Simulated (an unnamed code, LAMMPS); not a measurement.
# Forces and charges in glassy 81SiO2-7Na2O-7CaO-4ZnO (mol %) (78 atoms), part 2 of 2

Wanted: forces, charges and levels of glassy 81SiO2-7Na2O-7CaO-4ZnO (mol %) (78 atoms).

unnamed code; Kohn-Sham DFT, PBE, PAW (set soft_2), plane waves.

The cell: 22 Si, 4 Na, 2 Ca, 1 Zn and 49 O. The quench rate of 1000 K/ps far exceeds what a furnace or splat quench reaches. The network of bonds at the start is that of the classical potential that made the cell. Only the Γ point is sampled, in a cell whose shortest periodic width is 10 Å.

So far: The structure; The classical run that made the cell; Plane-wave single point.

## 3. Plane-wave single point (continued)

Valence density in the ac plane at fractional y = 0.597, with atoms of Si and Zn and O within 0.2 Å of it. It is the smooth field of the valence electrons, not physical close to the nuclei.

Ten steps, logarithmic in the rise over the least value, from '0' (0 e/Å³) to '9' (17 e/Å³), each cell a mean:
```
1001111112211112321001123321
2110000112211111110011122222
4321000011111122210112111123
4421100000001355421112110123
3321222100002477632111100013
2212344310001467632111000012
3223467531001244322222100123
3212466531000011113454211233
2111234321100000014677421223
1000122211111000013676421121
1001222111221000002344322221
1113454322221000000111123443
2225776321111000000000135775
3225776310000000000000136775
2123453200000000100000024554
1001111000000001111000001221
0000000000000001222100000000
0000000000000001355310000000
0000000000000002599620000000
0012221000000002599620000000
0125653100000001344310000000
0136774200000012222100112210
0135664210000013442100133321
0012332111110123442100234421
```
Columns run along a (10.1 Å), rows up along c (10.1 Å). Atoms in or near the plane, at fractional coordinates: Si at (0.29, 0.57), Zn at (0.63, 0.20), O at (0.16, 0.09), O at (0.92, 0.44), O at (0.73, 0.62), O at (0.18, 0.45), O at (0.54, 0.79).

Mean Löwdin charges: Ca +1.78, Na +0.82, O -0.84, Si +1.74, Zn +1.47 e (they miss 1.2 % of the electrons, so they add up to more than the cell's charge).

## 4. Structure statistics

Bonds and neighbours are counted at the geometry of the runs.

Density 2.62 g/cm³, 13.30 Å³ an atom.

g(r), total and by pair (bins of 0.2 Å):

| r (Å) | total | O-O | O-Si | O-Na | O-Ca | O-Zn | Si-Si |
| --- | --- | --- | --- | --- | --- | --- | --- |
| 1.40 | 0.12 | 0.00 | 0.35 | 0.00 | 0.00 | 0.00 | 0.00 |
| 1.60 | 4.01 | 0.00 | 11.33 | 0.00 | 0.00 | 0.00 | 0.00 |
| 1.80 | 0.45 | 0.00 | 1.15 | 0.00 | 0.00 | 2.40 | 0.00 |
| 2.00 | 0.07 | 0.00 | 0.00 | 0.00 | 0.00 | 4.23 | 0.00 |
| 2.20 | 0.11 | 0.00 | 0.00 | 0.85 | 1.62 | 0.00 | 0.00 |
| 2.40 | 0.53 | 0.69 | 0.00 | 2.50 | 2.96 | 0.00 | 0.00 |
| 2.60 | 1.84 | 4.21 | 0.05 | 1.84 | 1.32 | 0.00 | 0.00 |
| 2.80 | 0.82 | 1.73 | 0.05 | 0.79 | 1.06 | 0.00 | 0.42 |
| 3.00 | 0.86 | 0.97 | 0.21 | 1.22 | 0.94 | 0.89 | 3.00 |
| 3.20 | 0.90 | 0.63 | 0.56 | 0.83 | 0.39 | 0.00 | 3.37 |
| 3.40 | 0.94 | 0.68 | 1.08 | 1.07 | 1.08 | 0.00 | 0.30 |
| 3.60 | 1.10 | 0.79 | 1.35 | 1.32 | 1.32 | 0.66 | 0.25 |
| 3.80 | 1.04 | 0.60 | 1.59 | 0.59 | 2.04 | 1.18 | 0.12 |
| 4.00 | 1.08 | 0.82 | 1.45 | 1.04 | 0.51 | 1.08 | 0.96 |
| 4.20 | 1.15 | 0.66 | 1.65 | 1.31 | 1.45 | 2.41 | 0.96 |
| 4.40 | 1.07 | 0.87 | 1.27 | 1.52 | 1.09 | 2.18 | 1.06 |
| 4.60 | 0.88 | 0.97 | 0.76 | 1.01 | 0.40 | 0.78 | 1.38 |
| 4.80 | 0.95 | 1.21 | 0.60 | 1.09 | 1.46 | 0.73 | 0.82 |
| 5.00 | 1.11 | 1.53 | 0.68 | 1.36 | 1.35 | 1.69 | 0.75 |

Bonds by pair of elements; cutoffs follow the first minimum of g(r), held within bounds set by covalent radii, and pairs that aren't listed don't count as bonded:

| pair A-B | cutoff (Å) | bonds | mean length (Å) | spread (Å) | shortest (Å) | B about A | A about B |
| --- | --- | --- | --- | --- | --- | --- | --- |
| O-Si | 2.12 | 88 | 1.62 | 0.058 | 1.49 | 1.80 | 4 |
| O-Na | 2.77 | 15 | 2.48 | 0.139 | 2.20 | 0.306 | 3.75 |
| O-Ca | 2.83 | 9 | 2.43 | 0.154 | 2.26 | 0.184 | 4.5 |
| O-Zn | 2.48 | 3 | 1.95 | 0.08 | 1.87 | 0.061 | 3 |

The cutoff for O-Ca falls short of the minimum of g(r), so counts run low and odd coordinations can be artefacts.

How many atoms have how many bonded neighbours:

| element | mean | 2 | 3 | 4 | 6 |
| --- | --- | --- | --- | --- | --- |
| Ca | 4.5 | 0 | 1 | 0 | 1 |
| Na | 3.75 | 0 | 1 | 3 | 0 |
| O | 2.35 | 32 | 17 | 0 | 0 |
| Si | 4 | 0 | 0 | 22 | 0 |
| Zn | 3 | 0 | 1 | 0 | 0 |

Bond angles (no mean is given where the spread exceeds 20°):

| angle | count | mean (°) | spread (°) |
| --- | --- | --- | --- |
| O-Si-O | 132 | 109 | 7.2 |
| Si-O-Si | 39 | 146 | 13.2 |
| Na-O-Si | 25 | 109 | 18.2 |
| O-Na-O | 21 | - | - |
| O-Ca-O | 18 | - | - |

Oxygen atoms by the number of network formers (Si, P, Ge, B, Al, As, Ga) bound to them:

| network formers bound to O | O atoms | per cent |
| --- | --- | --- |
| 0 | 0 | 0 |
| 1 | 10 | 20.4 |
| 2 | 39 | 79.6 |

Network units: each former by its oxygen neighbours and how many of them bridge to another former:

| former | O neighbours | bridging O | atoms |
| --- | --- | --- | --- |
| Si | 4 | 3 | 10 |
| Si | 4 | 4 | 12 |

Bond length by coordination (bonds to H left out):

| element | coordination | atoms | mean bond length (Å) |
| --- | --- | --- | --- |
| Ca | 3 | 1 | 2.37 |
| Ca | 6 | 1 | 2.46 |
| Na | 3 | 1 | 2.49 |
| Na | 4 | 3 | 2.48 |
| O | 2 | 32 | 1.68 |
| O | 3 | 17 | 1.97 |

Rings of the network by King's shortest-path rule, up to 12 atoms, one path for each pair of neighbours; H, halogens, alkali and alkaline-earth atoms are left out, and the last column divides by all other atoms, bonded or not:

| ring size (atoms) | rings | per network atom |
| --- | --- | --- |
| 8 | 3 | 0.042 |
| 10 | 4 | 0.056 |
| 12 | 8 | 0.111 |

The O-Si-O angle averages 109° with a spread of 7°. Counting bonds to Si alone, not to Zn, 80 % of the oxygens join two of these atoms and 20 % one. The commonest Si unit has 4 oxygens, 4 of them shared with other formers (12 of 22 atoms). Rings of 12 atoms are the most common (53 % of those counted); sizes run from 8 to 12, where the search stops.

The surroundings of O40, which bears the longest force, nearest first, numbered as they follow in the input and with coordinates relative to it.

| atom | x | y | z | distance (Å) | bonds | Löwdin charge (e) | Fx | Fy | Fz (eV/Å) |
| --- | --- | --- | --- | --- | --- | --- | --- | --- | --- |
| O40 | 0.00 | 0.00 | 0.00 | 0.00 | 3 | -0.95 | 4.75 | -1.25 | -2.22 |
| Si13 | -1.23 | 0.53 | 0.64 | 1.49 | 4 | 1.71 | -2.52 | 2.57 | 0.16 |
| Na24 | 1.10 | 0.09 | -2.22 | 2.48 | 4 | 0.82 | -0.04 | 0.24 | 0.47 |
| O47 | -0.87 | 2.18 | 1.08 | 2.58 | 3 | -0.83 | 0.44 | -1.03 | 0.35 |
| O63 | -2.42 | 0.80 | -0.46 | 2.59 | 2 | -0.80 | -1.18 | 1.10 | -1.02 |
| Na23 | 1.45 | 2.03 | 0.72 | 2.59 | 4 | 0.82 | -0.43 | -0.52 | 0.14 |
| O37 | -1.85 | -0.36 | 1.82 | 2.62 | 2 | -0.82 | -0.87 | -0.89 | 2.68 |
| O44 | 1.47 | -1.22 | 2.37 | 3.04 | 2 | -0.75 | 0.07 | -2.09 | -0.49 |
| O33 | 2.89 | -0.81 | -0.80 | 3.11 | 3 | -0.82 | -0.90 | 4.16 | 1.61 |

The column of bonds counts only the pairs O-Si within 2.12 Å, O-Na within 2.77 Å, O-Ca within 2.83 Å, O-Zn within 2.48 Å; other neighbours, such as metal atoms beside each other in a compound, aren't counted, and periodic images can show an atom twice.

## 5. Summary of results

```
free energy per atom                             : -702.0917 eV/atom
pressure                                         : 4.671 GPa
r.m.s. force component                           : 1.474 eV/Å
gap (highest filled to lowest empty level) : 2.259 eV
wall time of the 1 DFT run                       : 6.7 s
```

Between filled and empty levels lie 2.26 eV (at Γ alone); a semilocal functional tends to put such gaps too low. In a disordered cell it changes from sample to sample, and tail or defect levels can set it.

**Limits.** The force components of 1.5 eV/Å r.m.s. hold both thermal displacement and the mismatch between the potential that made the cell and DFT. The stress is far from hydrostatic: its diagonal is 7.2, 2.6, 4.1 GPa, compression counted positive. The pressure of 4.7 GPa is that of one thermal frame, in which the classical model's bond lengths enter as well as the volume, without the kinetic term.

Wall times in the study that this comes from, which may hold more runs than are used here (Na4Ca2ZnSi22O49, 78 atoms), on shared hosts:

| program | run | level | k-mesh | cutoff | hardware | wall time |
| --- | --- | --- | --- | --- | --- | --- |
| unnamed code | SCF and DOS | PBE | 1×1×1 | 420 eV | 8 threads of Intel Xeon Platinum 8259CL at 2.50GHz (Skylake/Cascade Lake) | 6.7 s |

[Logs are printed without paths, hosts, clocks, repeated set-up lines and the standing remarks that a program may print on its own settings, such as how far it seeks lower states.]

[Hosts, paths, dates, database ids (printed as entryN), source tags and the programs' standing remarks are cut or masked in the printed files.]
